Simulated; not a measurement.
# What each level gives and costs: Na2LiTlCl6 (P1, 10 atoms in the cell)

Cell: a = 7.1463 Å, b = 7.1463 Å, c = 7.1463 Å, α = 60.00°, β = 60.00°, γ = 60.00°.

Program: an electronic-structure code, default PAW files made with PBE; each row names its functional.

Base settings: basis.ecutwfc = 420 eV; kpoints.mp_grid.grid = 2 2 2; hamiltonian.xc = hse06; hamiltonian.pseudopotentials = {kind: paw} (the program's default PAW files); scf.occupations.method = fixed.

Differences are taken from HSE06, a reference of convenience: it is no measurement, and no ranking of the functionals follows.

Core times come from one kind of shared machine and are given to one figure; runs under 30 s give none.

The starting cell comes from a database of computed structures (which also holds hypothetical and non-ambient phases and stackings), without a prior relaxation at this level. Its atoms were displaced at random from the sites of space group no. 225. Spin-orbit coupling is off. The program's pressure includes its estimate of the finite-basis (Pulay) stress.

```
level   gap on the mesh less reference (eV)  pressure less reference (GPa)  largest difference in the force on any atom (eV/Å)  core time / reference (rough)
------  -----------------------------------  -----------------------------  --------------------------------------------------  -----------------------------
PBEsol                               -1.340                          -0.51                                               0.122                              –
PBE0                                  0.743                          -0.07                                               0.004                            0.8
HSE06                                 0.000                           0.00                                               0.000                              1
```

PBEsol ran in under 30 s, against roughly 200 s for HSE06.

Keys are those of the program.
